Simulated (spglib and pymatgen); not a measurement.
**Sm₂SeOF₂: one structure**

Space group P6₃/m (No. 176); a = 13.730 Å, b = 13.730 Å, c = 3.850 Å, α = 90.00°, β = 90.00°, γ = 120.00°

```tsv
atom	site	symmetry	x	y	z
Sm	6h	m..	0.6030	0.1184	0.2500
Sm	6h	m..	0.2884	0.0544	0.2500
Se	6h	m..	0.2815	0.4869	0.2500
O	6h	m..	0.0148	0.4270	0.2500
F	6h	m..	0.1078	0.2082	0.2500
F	6h	m..	0.3151	0.2469	0.2500
```

Primitive lattice vectors (Å):
```
13.7302   0.0000   0.0000
-6.8651  11.8907   0.0000
 0.0000   0.0000   3.8498
```

Problem. Give the reciprocal lattice vectors (with 2π) and the volume of the Brillouin zone.

Solution. rows in 1/Å:
```
0.4576  0.2642  0.0000
0.0000  0.5284  0.0000
0.0000  0.0000  1.6321
```

Zone volume 0.3947 Å⁻³.

Problem. How many irreducible k-points remain of a Γ-centred 4×4×12 mesh, with time reversal?

Solution. 28 of 192.

The structure is the DFT-relaxed one (GGA, GGA+U or r2SCAN) of Materials Project entry mp-1194932. Analysis: spglib and pymatgen, 0.01 Å.
